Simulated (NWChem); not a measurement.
System: C2H8Si2; SMILES C1C[SiH2][SiH2]1

```xyz
12

C      0.7436    -0.2468     1.2345
C     -0.7436     0.2468     1.2345
Si    -1.1694    -0.0711    -0.6192
Si     1.1694     0.0711    -0.6192
H      0.7799    -1.3279     1.4198
H      1.3721     0.2336     1.9927
H     -0.7799     1.3279     1.4198
H     -1.3721    -0.2336     1.9927
H     -2.0780     0.8983    -1.2966
H     -1.7027    -1.4446    -0.8539
H      1.7027     1.4446    -0.8539
H      2.0780    -0.8983    -1.2966
```
Atoms are numbered in this order, from 1.

Results from NWChem. Structure relaxed at the B3LYP/6-31G* (spherical d) level. Hybrids' shares of exact exchange are those that their runs print; pure functionals count as 0. The functionals differ in more than this share.

```csv
row,share of exact exchange,orbital gap (eV)
PBE/def2-TZVP,0.00,5.60
"LDA (Slater exchange, VWN5)/def2-TZVP",0.00,5.48
TPSSh/def2-TZVP,0.10,6.68
B3LYP/def2-TZVP,0.20,7.09
Hartree-Fock/def2-TZVP,1.00,withheld
```

Q: Fit a straight line of the last column on the one before it, predict the withheld value, and compare with the run.

A: 
1. Means of the 4 shown rows: x = 0.075, y = 6.212. Slope Σ(x − x̄)(y − ȳ)/Σ(x − x̄)² = 0.2223/0.02750 = 8.082; intercept 5.606.
2. The shown rows scatter about the line by 0.161 (root mean square); the largest residual is +0.27, at TPSSh/def2-TZVP.
3. At x = 1.00 (Hartree-Fock/def2-TZVP; beyond the shown range) the line gives 13.69.
4. The run gives 12.85, -0.84 from the line, 5.2 times the scatter.
